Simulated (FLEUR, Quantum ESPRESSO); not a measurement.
A FLEUR input for a self-consistent single point of HfO₂ (P1, 3 atoms in the cell) (DFT, PBE, all-electron FLAPW (FLEUR), scalar-relativistic valence):

Input of the input generator:

```
HfO2 FLAPW
&input film=f /
0.0000000000 4.8032642896 4.8032642896
4.8032642896 -0.0000000000 4.8032642896
4.8032642896 4.8032642896 -0.0000000000
1.0
1.0 1.0 1.0

3
72 0.0065970000 0.0039830000 0.0041950000
8 0.2553680000 0.2503440000 0.2314030000
8 0.7380350000 0.7456730000 0.7644020000

&comp jspins=1 /
&kpt div1=9 div2=9 div3=9 /
&end /
```

```xml
<?xml version="1.0" encoding="UTF-8" standalone="no"?>
<fleurInput fleurInputVersion="0.39">
   <comment>
      HfO2 FLAPW                                                                                          
   </comment>
   <calculationSetup>
      <cutoffs Kmax="4.3" Gmax="15.0" GmaxXC="15.0" numbands="0"/>
      <scfLoop itmax="60" minDistance="0.00001" maxIterBroyd="25" imix="Anderson" alpha="0.05" precondParam="0.0" spinf="2.0"/>
      <coreElectrons ctail="T" frcor="F" kcrel="0" coretail_lmax="0"/>
      <xcFunctional name="pbe" relativisticCorrections="F"/>
      <magnetism jspins="1"/>
      <soc l_soc="F" theta="0.0" phi="0.0" spav="F"/>
      <expertModes spex="0" secvar="F"/>
      <geometryOptimization l_f="T" forcealpha="1.0" forcemix="BFGS" epsdisp="0.00001" epsforce="0.00001"/>
      <ldaU l_linMix="F" mixParam="0.05" spinf="1.0"/>
   </calculationSetup>
   <cell>
      <bzIntegration valenceElectrons="38.0" mode="hist" fermiSmearingEnergy="0.00073499">
         <kPointListSelection listName="default-1"/>
         <!-- k-points included here -->
         <xi:include xmlns:xi="http://www.w3.org/2001/XInclude" href="kpts.xml"> </xi:include>
      </bzIntegration>
      <!-- symmetry operations included here -->
      <xi:include xmlns:xi="http://www.w3.org/2001/XInclude" href="sym.xml"> </xi:include>
      <bulkLattice scale="1.0">
         <bravaisMatrix>
            <row-1>    0.0000000000000000     4.8032642896000004     4.8032642896000004</row-1>
            <row-2>    4.8032642896000004     0.0000000000000000     4.8032642896000004</row-2>
            <row-3>    4.8032642896000004     4.8032642896000004     0.0000000000000000</row-3>
         </bravaisMatrix>
      </bulkLattice>
   </cell>
   <atomSpecies>
      <species name="Hafnium (Hf)" element="Hf" atomicNumber="72">
         <mtSphere radius="2.48" gridPoints="857" logIncrement="0.016"/>
         <atomicCutoffs lmax="10" lnonsphr="8"/>
         <electronConfig flipSpins="F">
            <coreConfig>(1s1/2) (2s1/2) (2p1/2) (2p3/2) (3s1/2) (3p1/2) (3p3/2) (4s1/2) (3d3/2) (3d5/2) (4p1/2) (4p3/2) (4d3/2) (4d5/2)</coreConfig>
            <valenceConfig>(5s1/2) (5p1/2) (5p3/2) (6s1/2) (4f5/2) (4f7/2) (5d3/2) (5d5/2)</valenceConfig>
            <stateOccupation state="(5d3/2)" spinUp="0.4" spinDown="0.4"/>
            <stateOccupation state="(5d5/2)" spinUp="0.6" spinDown="0.6"/>
         </electronConfig>
         <energyParameters s="6" p="6" d="5" f="5"/>
         <lo type="SCLO" l="0" n="5" eDeriv="0"/>
         <lo type="SCLO" l="1" n="5" eDeriv="0"/>
         <lo type="SCLO" l="3" n="4" eDeriv="0"/>
      </species>
      <species name="Oxygen (O)" element="O" atomicNumber="8">
         <mtSphere radius="1.40" gridPoints="483" logIncrement="0.022"/>
         <atomicCutoffs lmax="6" lnonsphr="4"/>
         <electronConfig flipSpins="F">
            <coreConfig>(1s1/2)</coreConfig>
            <valenceConfig>(2s1/2) (2p1/2) (2p3/2)</valenceConfig>
            <stateOccupation state="(2p1/2)" spinUp="0.6666666666667" spinDown="0.6666666666667"/>
            <stateOccupation state="(2p3/2)" spinUp="1.3333333333333" spinDown="1.3333333333333"/>
         </electronConfig>
         <energyParameters s="2" p="2" d="3" f="4"/>
      </species>
   </atomSpecies>
   <atomGroups>
      <atomGroup species="Hafnium (Hf)">
         <relPos label="                   1">.0065970000 .0039830000 .0041950000</relPos>
         <force calculate="T" relaxXYZ="TTT"/>
      </atomGroup>
      <atomGroup species="Oxygen (O)">
         <relPos label="                   2">.2553680000 .2503440000 .2314030000</relPos>
         <force calculate="T" relaxXYZ="TTT"/>
      </atomGroup>
      <atomGroup species="Oxygen (O)">
         <relPos label="                   3">-.2619650000 -.2543270000 -.2355980000</relPos>
         <force calculate="T" relaxXYZ="TTT"/>
      </atomGroup>
   </atomGroups>
   <output dos="F" band="F" slice="F">
      <checks vchk="F" cdinf="F"/>
      <bandDOS minEnergy="-.5*Htr" maxEnergy="0.5*Htr" sigma="0.015" storeEVData="T"/>
      <vacuumDOS vacdos="F" integ="F" star="F" nstars="0" locx1="0.0" locy1="0.0" locx2="0.0" locy2="0.0" nstm="0" tworkf="0.0"/>
      <unfoldingBand unfoldBand="F" supercellX="1" supercellY="1" supercellZ="1"/>
      <plotting iplot="0" polar="F">
         <plot TwoD="T" vec1="  1.0  0.0  0.0" vec2="  0.0  1.0  0.0" vec3="  0.0  0.0  1.0" zero="  0.0  0.0  0.0" file="plot"/>
      </plotting>
      <chargeDensitySlicing numkpt="0" minEigenval="0.0" maxEigenval="0.0" nnne="0" pallst="F"/>
      <specialOutput eonly="F"/>
      <magneticCircularDichroism mcd="F" energyLo="-10.0" energyUp="0.0"/>
   </output>
  <!-- We include the file relax.xml here to enable relaxations (see documentation) -->
  <xi:include xmlns:xi="http://www.w3.org/2001/XInclude" href="relax.xml"> <xi:fallback/> </xi:include>
</fleurInput>
```

Q: Translate this input to Quantum ESPRESSO.

A: One input that does it (others would too):

```fortran
&CONTROL
   calculation = 'scf'
   prefix = 'HfO2'
   outdir = './tmp'
   pseudo_dir = './'
   tprnfor = .true.
   tstress = .true.
/
&SYSTEM
   ibrav = 0
   nat = 3
   ntyp = 2
   ecutwfc = 55
   ecutrho = 330
   occupations = 'smearing'
   smearing = 'fermi-dirac'
   degauss = 0.00147
/
&ELECTRONS
   conv_thr = 1.0d-9
/
ATOMIC_SPECIES
Hf   178.4900  Hf.pbe-spn-kjpaw_psl.1.0.0.UPF
O     15.9990  O.pbe-n-kjpaw_psl.0.1.UPF
ATOMIC_POSITIONS {crystal}
Hf    0.0065970000    0.0039830000    0.0041950000
O     0.2553680000    0.2503440000    0.2314030000
O     0.7380350000    0.7456730000    0.7644020000
K_POINTS {automatic}
9 9 9  0 0 0
CELL_PARAMETERS {angstrom}
   0.0000000000     2.5417780000     2.5417780000
   2.5417780000     0.0000000000     2.5417780000
   2.5417780000     2.5417780000     0.0000000000
```

Basis, cutoffs, solver keys and any potentials are the target program's own. This input uses DFT, PBE, plane waves, PSlibrary PAW (PBE) pseudopotentials.

The starting cell has typed, rounded lattice constants, without a prior relaxation at this level. Its lattice was rescaled by a random factor within 2.5 % of one. For this run, on top of that: atoms moved at random.
